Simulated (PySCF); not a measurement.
Si(H)2(vinyl)2 (C4H8Si), SMILES C=C[SiH2]C=C.

Coordinates come from a B3LYP-D3(BJ)/def2-SVP optimisation. One conformer was computed; it need not be the lowest.

Computed with SMD-ωB97X/def2-SVP run with PySCF.

Solvation free energies are E(SMD) − E(gas) at the gas-phase geometry, for 1 M in both phases. In vacuum the dipole moment is 0.67 D.

| solvent | ΔG(solv) (kcal/mol) | its non-electrostatic (CDS) part | dipole (D) |
|---|---|---|---|
| water | 3.2 | 5.7 | 0.87 |
| acetone | -1.4 | 0.9 | 0.86 |
| 1-octanol | -0.2 | 1.9 | 0.84 |
